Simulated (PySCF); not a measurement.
Gas-phase reaction: TiCl₄ + O₂ → TiO₂ + 2 Cl₂

Computed with PySCF and rigid-rotor harmonic-oscillator thermochemistry at 1 bar. 'Table' is the NASA 1993 thermochemical table (part measured, part estimated). † marks an energy on the PBE0/def2-TZVP geometry and frequencies; other levels use their own. 6-31G* has spherical d functions here. Open shells (unrestricted): O₂ (multiplicity 3); the rest are closed-shell singlets. The table's entry may be an old estimate for TiO₂ (not checked at source).

| level | ΔH°(298 K), kJ |
|---|---|
| table | 457.7 |
| HF/6-31G* | [?] |
| M06-2X/def2-TZVP† | 526.8 |
| PBE/def2-SVP | 524.9 |
| PBE/def2-TZVP† | [?] |
| PBE0/def2-QZVP† | [?] |

Some entries are withheld; supply them.


- HF/6-31G*, ΔH°(298 K), kJ: 642.2
- PBE/def2-TZVP†, ΔH°(298 K), kJ: 464.9
- PBE0/def2-QZVP†, ΔH°(298 K), kJ: 501.6
